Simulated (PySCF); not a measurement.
Gas-phase reaction: 3 InBr + 4 InCl₃ ⇌ InBr₃ + 6 InCl₂

Energies from PySCF, thermal terms from the rigid-rotor harmonic-oscillator model, ideal gas at 1 bar. † marks an energy on the PBE0/def2-TZVP geometry and frequencies; other levels use their own. MP2 freezes the core. Open shells (unrestricted): InCl₂ (multiplicity 2); the rest are closed-shell singlets. In: scalar-relativistic def2 core potential, no spin-orbit coupling. Br: all electrons, no relativistic terms. InCl₂: computed as isolated molecules; such fragments, hydroxides, amides, oligomers or adducts are transient or little studied in the gas. MP2 isn't extrapolated to the basis-set limit; its ΔH°(298 K) is 516.5 kJ in def2-SVP and 577.2 kJ in def2-TZVPP. The harmonic model lacks anharmonicity and excited electronic states, which grow with temperature; levels with a mode under 35 cm⁻¹ are left out. Soft modes under 120 cm⁻¹ make the harmonic entropy rough for InCl₃, InBr₃, InCl₂.

```json
[
 {"level": "HF/def2-TZVP†", "ΔE electronic, kJ": "376", "ΔH°(298 K), kJ": "370", "ΔS°(298 K), J/K": "116", "ΔG°(1200 K), kJ": "239"},
 {"level": "MP2/def2-SVP†", "ΔE electronic, kJ": "522", "ΔH°(298 K), kJ": "517", "ΔS°(298 K), J/K": "116", "ΔG°(1200 K), kJ": "385"},
 {"level": "PBE/def2-SVP", "ΔE electronic, kJ": "457", "ΔH°(298 K), kJ": "451", "ΔS°(298 K), J/K": "122", "ΔG°(1200 K), kJ": "313"},
 {"level": "PBE/def2-TZVP†", "ΔE electronic, kJ": "466", "ΔH°(298 K), kJ": "461", "ΔS°(298 K), J/K": "116", "ΔG°(1200 K), kJ": "329"},
 {"level": "PBE0/def2-QZVP†", "ΔE electronic, kJ": "479", "ΔH°(298 K), kJ": "473", "ΔS°(298 K), J/K": "116", "ΔG°(1200 K), kJ": "342"},
 {"level": "PBE0/def2-TZVP", "ΔE electronic, kJ": "481", "ΔH°(298 K), kJ": "476", "ΔS°(298 K), J/K": "116", "ΔG°(1200 K), kJ": "344"},
 {"level": "LDA/def2-TZVP†", "ΔE electronic, kJ": "500", "ΔH°(298 K), kJ": "494", "ΔS°(298 K), J/K": "116", "ΔG°(1200 K), kJ": "363"}
]
```
ΔH° is lowest at HF/def2-TZVP† and highest at MP2/def2-SVP†. No reference value is set beside these.
